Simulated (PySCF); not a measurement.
tellurophene (C4H4Te), singlet, geometry from GFN2-xTB (all electrons, no relativity); TPSSH/STO-3G (PySCF).

PySCF was given this input:
```python
from pyscf import gto, scf, dft

mol = gto.M(
    atom='''
C     0.51514840   -1.96389458   -0.63114858
C    -0.89984360   -1.82959129   -0.60289761
C    -1.40051607   -0.63668794   -0.22155622
Te    0.07551653    0.74466981    0.24224604
C     1.24591129   -0.88787232   -0.27439338
H     0.97480673   -2.89421104   -0.92779972
H    -1.53762454   -2.65574482   -0.87763785
H    -2.44786994   -0.40604627   -0.15809830
H     2.31962786   -0.85855104   -0.25328362
''',
    basis='sto-3g',
    verbose=4,
)

mf = dft.RKS(mol)
mf.xc = 'tpssh'
mf.kernel()
mf.analyze()
```

**Question.** What does PySCF print? Leave out banner, timings and long lists.

**Answer.** 
```
PySCF version 2.14.0

[INPUT] verbose = 4
[INPUT] num. atoms = 9
[INPUT] num. electrons = 80
[INPUT] charge = 0
[INPUT] spin (= nelec alpha-beta = 2S) = 0
[INPUT] symmetry False subgroup None
[INPUT] Mole.unit = angstrom
[INPUT] Symbol           X                Y                Z      unit          X                Y                Z       unit  Magmom
[INPUT]  1 C      0.515148400000  -1.963894580000  -0.631148580000 AA    0.973489389508  -3.711222893718  -1.192697960108 Bohr   0.0
[INPUT]  2 C     -0.899843600000  -1.829591290000  -0.602897610000 AA   -1.700457958943  -3.457426457990  -1.139311364055 Bohr   0.0
[INPUT]  3 C     -1.400516070000  -0.636687940000  -0.221556220000 AA   -2.646591805352  -1.203165833414  -0.418680576994 Bohr   0.0
[INPUT]  4 Te     0.075516530000   0.744669810000   0.242246040000 AA    0.142705559578   1.407221994132   0.457778670360 Bohr   0.0
[INPUT]  5 C      1.245911290000  -0.887872320000  -0.274393380000 AA    2.354431113604  -1.677835518382  -0.518528338594 Bohr   0.0
[INPUT]  6 H      0.974806730000  -2.894211040000  -0.927799720000 AA    1.842117744083  -5.469266212293  -1.753287369248 Bohr   0.0
[INPUT]  7 H     -1.537624540000  -2.655744820000  -0.877637850000 AA   -2.905689263010  -5.018630366532  -1.658495173052 Bohr   0.0
[INPUT]  8 H     -2.447869940000  -0.406046270000  -0.158098300000 AA   -4.625803775156  -0.767316244201  -0.298762487759 Bohr   0.0
[INPUT]  9 H      2.319627860000  -0.858551040000  -0.253283620000 AA    4.383461366311  -1.622426329561  -0.478636673638 Bohr   0.0

nuclear repulsion = 399.551635978427
number of shells = 27
number of NR pGTOs = 153
number of NR cGTOs = 51
basis = sto-3g
ecp = {}

******** <class 'pyscf.dft.rks.RKS'> ********
method = RKS
initial guess = minao
damping factor = 0
level_shift factor = 0
DIIS = <class 'pyscf.scf.diis.CDIIS'>
diis_start_cycle = 1
diis_space = 8
diis_damp = 0
SCF conv_tol = 1e-09
SCF conv_tol_grad = None
SCF max_cycles = 50
direct_scf = True
direct_scf_tol = 1e-13
XC library pyscf.dft.libxc version 7.1.2
    S. Lehtola, C. Steigemann, M. J. T. Oliveira, and M. A. L. Marques,  SoftwareX 7, 1–5 (2018)
XC functionals = tpssh
    V. N. Staroverov, G. E. Scuseria, J. Tao, and J. P. Perdew,  J. Chem. Phys. 119, 12129 (2003)
radial grids:
    Treutler-Ahlrichs [JCP 102, 346 (1995); DOI:10.1063/1.469408] (M4) radial grids

becke partition: Becke, JCP 88, 2547 (1988); DOI:10.1063/1.454033
pruning grids: <function nwchem_prune>
grids dens level: 3
symmetrized grids: False
atomic radii adjust function: <function treutler_atomic_radii_adjust>
small_rho_cutoff = 0
Set gradient conv threshold to 3.16228e-05
Initial guess from minao.
tot grids = 117664
init E= -6683.08646732227
  HOMO = -0.412105339068422  LUMO = -0.271286736641862  gap/eV = 3.83187
cycle= 1 E= -6701.89840684865  delta_E= -18.8  |g|= 0.461  |ddm|= 4.35
  HOMO = -0.083865233553744  LUMO = 0.0751441467219754  gap/eV = 4.32687
cycle= 2 E= -6701.8022769072  delta_E= 0.0961  |g|= 0.658  |ddm|= 2.36
  HOMO = -0.133619940811519  LUMO = 0.0848163452409717  gap/eV = 5.94395
cycle= 3 E= -6702.01486701599  delta_E= -0.213  |g|= 0.111  |ddm|= 1.48
  HOMO = -0.155359697919012  LUMO = 0.064126723031142  gap/eV = 5.97253
cycle= 4 E= -6702.01913329441  delta_E= -0.00427  |g|= 0.0156  |ddm|= 0.176
  HOMO = -0.152053225260983  LUMO = 0.0637278963382794  gap/eV = 5.87170
cycle= 5 E= -6702.01913403678  delta_E= -7.42e-07  |g|= 0.017  |ddm|= 0.0497
  HOMO = -0.152428298614071  LUMO = 0.0655411299756384  gap/eV = 5.93125
cycle= 6 E= -6702.01923387472  delta_E= -9.98e-05  |g|= 0.000562  |ddm|= 0.0252
  HOMO = -0.152442396703566  LUMO = 0.0655006442350725  gap/eV = 5.93053
cycle= 7 E= -6702.01923398294  delta_E= -1.08e-07  |g|= 2.57e-05  |ddm|= 0.00086
  HOMO = -0.152442061337001  LUMO = 0.0655002890114905  gap/eV = 5.93051
cycle= 8 E= -6702.01923398284  delta_E= 9.82e-11  |g|= 3.1e-05  |ddm|= 7.67e-05
  HOMO = -0.152441554143796  LUMO = 0.0654999073947814  gap/eV = 5.93049
Extra cycle  E= -6702.01923398121  delta_E= 1.64e-09  |g|= 7.47e-05  |ddm|= 0.000149
converged SCF energy = -6702.01923398121
**** SCF Summaries ****
Total Energy =                       -6702.019233981205616
Nuclear Repulsion Energy =             399.551635978426646
One-electron Energy =               -10032.530605829178967
Two-electron Energy =                 2930.959735869545966
Two-electron Coulomb Energy =         3125.479463047933223
DFT Exchange-Correlation Energy =     -194.519727178387171
HOMO-LUMO gap [eV] =                     5.930489239689207
**** MO energy ****
MO #1   energy= -1107.21155853381  occ= 2
MO #2   energy= -164.076548388226  occ= 2
MO #3   energy= -156.396255332015  occ= 2
MO #4   energy= -156.395835625085  occ= 2
MO #5   energy= -156.394994441644  occ= 2
MO #6   energy= -31.2654257858988  occ= 2
MO #7   energy= -28.5648059946979  occ= 2
MO #8   energy= -28.563302575285   occ= 2
MO #9   energy= -28.5603215735576  occ= 2
MO #10  energy= -20.1597907958277  occ= 2
MO #11  energy= -20.1597767813783  occ= 2
MO #12  energy= -20.1578986363408  occ= 2
MO #13  energy= -20.1567417607319  occ= 2
MO #14  energy= -20.1564686233089  occ= 2
MO #15  energy= -9.93362573249355  occ= 2
MO #16  energy= -9.93295927525885  occ= 2
MO #17  energy= -9.92289524291236  occ= 2
MO #18  energy= -9.92272195645573  occ= 2
MO #19  energy= -5.10984052755909  occ= 2
MO #20  energy= -3.91916613539111  occ= 2
MO #21  energy= -3.91317864798111  occ= 2
MO #22  energy= -3.90278493205027  occ= 2
MO #23  energy= -1.21294994394051  occ= 2
MO #24  energy= -1.2075640192938   occ= 2
MO #25  energy= -1.19908460056835  occ= 2
MO #26  energy= -1.19588005666784  occ= 2
MO #27  energy= -1.19489700571513  occ= 2
MO #28  energy= -0.763136846022309 occ= 2
MO #29  energy= -0.652307903043647 occ= 2
MO #30  energy= -0.578017606259573 occ= 2
MO #31  energy= -0.468535081054474 occ= 2
MO #32  energy= -0.46633545810799  occ= 2
MO #33  energy= -0.411429858829932 occ= 2
MO #34  energy= -0.347018700710829 occ= 2
MO #35  energy= -0.315925630304284 occ= 2
MO #36  energy= -0.281501515396601 occ= 2
MO #37  energy= -0.27587931065976  occ= 2
MO #38  energy= -0.231408407809727 occ= 2
MO #39  energy= -0.156627428718738 occ= 2
MO #40  energy= -0.152441554143796 occ= 2
MO #41  energy= 0.0654999073947814 occ= 0
MO #42  energy= 0.0777007987670282 occ= 0
MO #43  energy= 0.183223551718707  occ= 0
MO #44  energy= 0.229488985817952  occ= 0
MO #45  energy= 0.38144094805327   occ= 0
MO #46  energy= 0.435418658209003  occ= 0
MO #47  energy= 0.489092551178695  occ= 0
MO #48  energy= 0.553708749632797  occ= 0
 ** Mulliken pop on meta-lowdin orthogonal AOs  **
 ** Mulliken pop  **
 ** Mulliken atomic charges  **
charge of    0C =     -0.07162
charge of    1C =     -0.07156
charge of    2C =     -0.16742
charge of    3Te =      0.27863
charge of    4C =     -0.16728
charge of    5H =      0.04860
charge of    6H =      0.04860
charge of    7H =      0.05103
charge of    8H =      0.05102
Dipole moment(X, Y, Z, Debye): -0.01273, -0.13139, -0.04274
```
